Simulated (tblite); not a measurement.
cyanogen (C₂N₂), singlet, geometry from GFN2-xTB; GFN1-xTB run with tblite.

Here is a job for tblite.
```
$ tblite run mol.xyz --method gfn1 --charge 0 --spin 0 --etemp 2000 --json tblite.json --no-restart

# file mol.xyz
4

N     -0.00000000    -0.00000000    -1.83510915
C     -0.00000000    -0.00000000    -0.68909940
C      0.00000000     0.00000000     0.68909940
N      0.00000000     0.00000000     1.83510915
```

Task: Predict the main parts of the log of this tblite run.

Result: 
```
xTB calculator
 | screened Coulomb repulsion
 | Coulomb electrostatics
 |  * isotropic Klopman-Ohno-Mataga-Nishimoto electrostatics
 |  * onsite third-order electrostatics
 | DFT-D3(BJ) dispersion correction

halogen bonding energy    0.0000000000000E+00 Eh
repulsion energy          2.3035231052902E-01 Eh
dispersion energy        -9.2852610287283E-04 Eh
number of electrons       1.8000000000000E+01 e
integral cutoff           1.7350510997663E+01 bohr

------------------------------------------------------------
  cycle        total energy    energy error   density error
------------------------------------------------------------
      1     -10.22779597679  -1.0457220E+01   8.1252224E-01
      2     -10.41477220712  -1.8697623E-01   6.3694429E-01
      3     -10.51388147964  -9.9109273E-02   3.0966376E-01
      4     -10.51400164850  -1.2016886E-04   2.6052494E-02
      5     -10.51449181155  -4.9016305E-04   2.0746100E-04
      6     -10.51449183507  -2.3519242E-08   2.2166476E-05
      7     -10.51449183513  -5.9660721E-11   7.9506335E-07
------------------------------------------------------------

electronic energy        -1.0743915619556E+01 Eh
total energy             -1.0514491835130E+01 Eh

Post processing:
 | Mayer-Wiberg bond orders

[Info] JSON dump of results written to 'tblite.json'
```
